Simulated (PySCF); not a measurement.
Gas-phase reaction: 4 GaBr + Ga2F6 → 6 GaF + 2 Br2

Method: PySCF energies plus ideal-gas RRHO corrections (1 bar). † marks an energy on the PBE0/def2-TZVP geometry and frequencies; other levels use their own. MP2 and CCSD(T) freeze the core. All species are closed-shell singlets. Br, Ga: all electrons, no relativistic terms. Ga2F6: computed as isolated molecules; such fragments, hydroxides, amides, oligomers or adducts are transient or little studied in the gas. MP2 isn't extrapolated to the basis-set limit. CCSD(T) isn't extrapolated to the basis-set limit.

CCSD(T)/def2-SVP† gives ΔH°(298 K) = 819 kJ.

Question: What do PBE0/def2-TZVP, M06-2X/def2-TZVP†, MP2/def2-SVP† give?

Answer: PBE0/def2-TZVP: 709 kJ; M06-2X/def2-TZVP†: 790 kJ; MP2/def2-SVP†: 884 kJ. For scale, ΔH°(298 K) is 819 kJ at this level, 693 kJ at ωB97M-V/def2-TZVP†, and runs from 534 to 884 kJ over the 18 levels computed.
